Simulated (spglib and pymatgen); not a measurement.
## K2Ge(IO3)6: a form to analyse

This cell was written in a non-standard basis with a shifted origin.

```
CELL_PARAMETERS angstrom
      0.15277     3.24460     6.91263
      3.14572    11.11924     1.22257
     -6.92929    -2.33062     2.21096
ATOMIC_POSITIONS crystal
  Ge 0.44039 0.24552 0.83283
  I  0.63145 0.41290 0.20486
  I  0.24933 0.07814 0.46080
  I  0.87730 0.60396 0.02389
  I  0.06836 0.45017 0.39592
  I  0.81242 0.04087 0.26974
  I  0.00348 0.88708 0.64177
  K  0.44039 0.92391 0.83283
  K  0.44039 0.56713 0.83283
  O  0.44566 0.06415 0.59923
  O  0.97496 0.83333 0.21385
  O  0.84832 0.42863 0.42479
  O  0.20679 0.29775 0.06116
  O  0.44028 0.65448 0.42490
  O  0.82141 0.45231 0.91724
  O  0.35598 0.12314 0.29826
  O  0.52480 0.36790 0.36740
  O  0.66872 0.06942 0.83810
  O  0.44050 0.83656 0.24076
  O  0.43512 0.42689 0.06643
  O  0.84843 0.65437 0.83272
  O  0.67399 0.19329 0.60450
  O  0.05937 0.03873 0.74842
  O  0.90582 0.65771 0.45181
  O  0.03235 0.83667 0.83294
  O  0.21206 0.42162 0.82756
  O  0.03246 0.06241 0.24087
```

What is the symmetry of this crystal? Give space group, standard cell and sites.

Trigonal, point group -3, Pearson symbol hR27; the primitive cell holds 27 atoms. Sites, in one of the equivalent choices of origin:

Space group R-3, hexagonal axes (No. 148); a = b = 11.4016 Å, c = 11.6201 Å, α = β = 90.00°, γ = 120.00°

```tsv
atom	site	symmetry	x	y	z
K	6c	3.	0.0000	0.0000	0.3216
Ge	3a	-3.	0.0000	0.0000	0.0000
I	18f	1	0.0603	0.3117	0.1071
O	18f	1	0.0796	0.1540	0.1017
O	18f	1	0.3845	0.2345	0.0277
O	18f	1	0.0613	0.5306	0.1218
```

The structure is the DFT-relaxed one (GGA, GGA+U or r2SCAN) of Materials Project entry mp-560685. (spglib and pymatgen; tolerance 0.01 Å.)
